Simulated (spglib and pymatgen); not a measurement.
Space group C2/c (No. 15); a = 6.907 Å, b = 8.523 Å, c = 7.028 Å, α = γ = 90.00°, β = 114.08°

```tsv
atom	site	symmetry	x	y	z
Mn	4b	-1	0.0000	0.5000	0.0000
Se	4e	2	0.0000	0.1713	0.2500
O	8f	1	0.0969	0.2791	0.1085
O	8f	1	0.1879	0.0541	0.4181
O	4e	2	0.0000	0.5662	0.2500
```

Q: List all atoms of the conventional cell.

A: 28 atoms, in fractional coordinates:

```csv
atom,x,y,z
Mn,0.0000,0.5000,0.0000
Mn,0.0000,0.5000,0.5000
Mn,0.5000,0.0000,0.0000
Mn,0.5000,0.0000,0.5000
Se,0.0000,0.1713,0.2500
Se,0.0000,0.8287,0.7500
Se,0.5000,0.3287,0.7500
Se,0.5000,0.6713,0.2500
O,0.0969,0.2791,0.1085
O,0.0969,0.7209,0.6085
O,0.4031,0.2209,0.8915
O,0.4031,0.7791,0.3915
O,0.5969,0.2209,0.6085
O,0.5969,0.7791,0.1085
O,0.9031,0.2791,0.3915
O,0.9031,0.7209,0.8915
O,0.1879,0.0541,0.4181
O,0.1879,0.9459,0.9181
O,0.3121,0.4459,0.5819
O,0.3121,0.5541,0.0819
O,0.6879,0.4459,0.9181
O,0.6879,0.5541,0.4181
O,0.8121,0.0541,0.0819
O,0.8121,0.9459,0.5819
O,0.0000,0.4338,0.7500
O,0.0000,0.5662,0.2500
O,0.5000,0.0662,0.2500
O,0.5000,0.9338,0.7500
```

Coordinates from mp-1103909 of the Materials Project (computed, not measured). (spglib and pymatgen; tolerance 0.01 Å.)
